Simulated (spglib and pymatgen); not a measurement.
```cif
data_Co6Fe2Nb4
_chemical_formula_sum 'Nb4 Fe2 Co6'
_space_group_name_H-M_alt 'P63/mmc'
_space_group_IT_number 194
_space_group_name_Hall '-P 6c 2c'
_cell_length_a 4.80198
_cell_length_b 4.80198
_cell_length_c 7.68058
_cell_angle_alpha 90.000
_cell_angle_beta 90.000
_cell_angle_gamma 120.000
loop_
_atom_site_label
_atom_site_type_symbol
_atom_site_symmetry_multiplicity
_atom_site_Wyckoff_symbol
_atom_site_fract_x
_atom_site_fract_y
_atom_site_fract_z
_atom_site_occupancy
Nb1 Nb 4 f 0.33333 0.66667 0.06374 1
Fe1 Fe 2 a 0.00000 0.00000 0.00000 1
Co1 Co 6 h 0.33851 0.16925 0.25000 1
```

Task: What layers does a cut along (101) meet, and what is the surface unit cell?

Result: Surface mesh 4.802 Å × 9.058 Å, angle 105.4°, area 41.94 Å². The stacking repeats (up to a lateral shift) every 3.657 Å. Layers (atoms within 0.1 Å grouped), per mesh:

```
layer  height (Å)  atoms  gap to next (Å)
-----  ----------  -----  ---------------
1            0.00     Nb             0.55
2            0.55    Co2             0.30
3            0.84     Fe             0.30
4            1.14    Co2             0.55
5            1.69     Nb             0.64
6            2.32  Nb Co             0.35
7            2.67     Fe             0.35
8            3.02  Co Nb             0.64
```

Structure: Materials Project mp-1220766, relaxed with DFT. Analysis: spglib and pymatgen, 0.01 Å.
